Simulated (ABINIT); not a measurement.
ABINIT run on MgB₂ (P6/mmm, 3 atoms in the cell): self-consistent single point

Level of theory: PBE, norm-conserving pseudopotentials (PseudoDojo nc-sr-05 PBE standard) (plane waves; ABINIT 10.0.3).

Input:

```
# MgB2, PseudoDojo nc-sr-05 PBE standard
pp_dirpath "./"
pseudos "Mg.upf, B.upf"
acell 3*1.0
rprim
         2.9196268638   -5.0569420673    0.0000000000
         2.9196268638    5.0569420673    0.0000000000
         0.0000000000    0.0000000000    6.6518359587
natom 3
ntypat 2
znucl 12 5
typat 1 2 2
xred
         0.0000000000    0.0000000000    0.0000000000
         0.3333333333    0.6666666667    0.5000000000
         0.6666666667    0.3333333333    0.5000000000
ecut 42 Ha
occopt 3
tsmear 0.05 eV
nband 13
kptopt 1
ngkpt 12 12 9
nshiftk 1
shiftk 0 0 0
nstep 80
tolvrs 1.0e-12
prtwf 0
prtden 0
```

Output (repeated stretches shortened):

```
 Symmetries : space group P6/m m m (#191); Bravais hP (primitive hexag.)

 -outvars: echo values of preprocessed input variables --------
            acell      1.0000000000E+00  1.0000000000E+00  1.0000000000E+00 Bohr
             ecut      4.20000000E+01 Hartree
              ixc     -101130
         kptrlatt       12    0    0      0   12    0      0    0    9
          kptrlen      5.98665236E+01
            natom           3
            nband          13
            ngfft          36      36      40
             nkpt          95
            nstep          80
             nsym          24
           ntypat           2
           occopt           3
            rprim      2.9196268638E+00 -5.0569420673E+00  0.0000000000E+00
                       2.9196268638E+00  5.0569420673E+00  0.0000000000E+00
                       0.0000000000E+00  0.0000000000E+00  6.6518359587E+00
          spgroup         191
           tolvrs      1.00000000E-12
           tsmear      1.83746627E-03 Hartree
            typat      1  2  2
             xred      0.0000000000E+00  0.0000000000E+00  0.0000000000E+00
                       3.3333333333E-01  6.6666666667E-01  5.0000000000E-01
                       6.6666666667E-01  3.3333333333E-01  5.0000000000E-01
            znucl       12.00000    5.00000

== DATASET  1 ==================================================================

 Real(R)+Recip(G) space primitive vectors, cartesian coordinates (Bohr,Bohr^-1):
 R(1)=  2.9196269 -5.0569421  0.0000000  G(1)=  0.1712548 -0.0988740  0.0000000
 R(2)=  2.9196269  5.0569421  0.0000000  G(2)=  0.1712548  0.0988740  0.0000000
 R(3)=  0.0000000  0.0000000  6.6518360  G(3)=  0.0000000  0.0000000  0.1503344
 Unit cell volume ucvol=  1.9642052E+02 bohr^3
 Angles (23,13,12)=  9.00000000E+01  9.00000000E+01  1.20000000E+02 degrees

 getcut: wavevector=  0.0000  0.0000  0.0000  ngfft=  36  36  40
         ecut(hartree)=     42.000   => boxcut(ratio)=   2.06124

12 -101130 1 -1 1510                          pspcod,pspxc,lmax,lloc,mmax
     nproj     2     2

12 -101130 1 -1 1534                          pspcod,pspxc,lmax,lloc,mmax
     nproj     2     2

   2.56085560E+02                                ecore*ucvol(ha*bohr**3)

_setup2: Arith. and geom. avg. npw (full set) are    2553.686    2553.670

--- !BeginCycle
solver: {iscf: 7, nstep: 80, nline: 4, wfoptalg: 0, }
tolerances: {tolvrs: 1.00E-12, }
...

     iter   Etot(hartree)      deltaE(h)  residm     vres2
 ETOT  1  -65.215131721431    -6.522E+01 1.152E-01 6.192E+02
 ETOT  2  -65.291663859671    -7.653E-02 3.940E-02 6.970E+00
 ETOT  3  -65.292125698698    -4.618E-04 2.428E-03 3.042E-01
 ETOT  4  -65.292145620579    -1.992E-05 2.387E-03 2.892E-03
 ETOT  5  -65.292145889738    -2.692E-07 8.748E-04 1.718E-04
 ETOT  6  -65.292145928423    -3.868E-08 5.546E-04 4.793E-06
 ETOT  7  -65.292145928858    -4.351E-10 1.778E-04 1.447E-07
 ETOT  8  -65.292145928874    -1.560E-11 1.629E-04 2.730E-10
 ETOT  9  -65.292145928875    -1.151E-12 6.637E-05 5.282E-13

 At SCF step    9       vres2   =  5.28E-13 < tolvrs=  1.00E-12 =>converged.

 Cartesian components of stress tensor (hartree/bohr^3)
  sigma(1 1)=  7.07565304E-05  sigma(3 2)=  0.00000000E+00
  sigma(2 2)=  7.07565303E-05  sigma(3 1)=  0.00000000E+00
  sigma(3 3)=  1.32104280E-05  sigma(2 1)=  0.00000000E+00

 ----iterations are completed or convergence reached----

 reduced coordinates (array xred) for    3 atoms
       0.000000000000      0.000000000000      0.000000000000
       0.333333333333      0.666666666667      0.500000000000
       0.666666666667      0.333333333333      0.500000000000
 cartesian forces (eV/Angstrom) at end:
    1      0.00000000000000    -0.00000000000000    -0.00000000000000
    2      0.00000000000000     0.00000000000000    -0.00000000000000
    3     -0.00000000000000    -0.00000000000000    -0.00000000000000
 frms,max,avg= 1.6241292E-27 3.5568254E-27   0.000E+00  0.000E+00  0.000E+00 e/A
 length scales=  1.000000000000  1.000000000000  1.000000000000 bohr
              =  0.529177208590  0.529177208590  0.529177208590 angstroms
 Fermi (or HOMO) energy (hartree) =   0.25329   Average Vxc (hartree)=  -0.40876
 Eigenvalues (hartree) for nkpt=  95  k points:
 kpt#   1, nband= 13, wtk=  0.00077, kpt=  0.0000  0.0000  0.0000 (reduced coord)
  -2.50992   -1.28910   -1.28910   -1.28848   -0.20112    0.14794    0.26683    0.26683
   0.31761    0.48492    0.48492    0.54876    0.61747
      occupation numbers for kpt#   1
   2.00000    2.00000    2.00000    2.00000    2.00000    2.00000    0.00126    0.00126
   0.00000    0.00000    0.00000    0.00000    0.00000
 prteigrs : prtvol=0 or 1, do not print more k-points.

--- !EnergyTerms
comment             : Components of total free energy in Hartree
kinetic             :  3.80661170404332E+01
hartree             :  2.03634249352848E+01
xc                  : -1.04166454353165E+01
Ewald energy        : -3.68990774954373E+01
psp_core            :  1.30376174993018E+00
local_psp           : -5.96988564321385E+01
non_local_psp       : -1.80107155266084E+01
internal            : -6.52919911638525E+01
'-kT*entropy'       : -1.54765022581882E-04
total_energy        : -6.52921459288751E+01
total_energy_eV     : -1.77668964591376E+03
band_energy         : -1.21631465982290E+01
...

-Cartesian components of stress tensor (GPa)         [Pressure= -1.5174E+00 GPa]
- sigma(1 1)=  2.08172865E+00  sigma(3 2)=  0.00000000E+00
- sigma(2 2)=  2.08172864E+00  sigma(3 1)=  0.00000000E+00
- sigma(3 3)=  3.88664146E-01  sigma(2 1)=  0.00000000E+00

 Calculation completed.
```

The run converged in 9 iterations.

The starting cell has typed, rounded lattice constants, without a prior relaxation at this level.

Cost on one core of a shared machine: roughly 60 s.
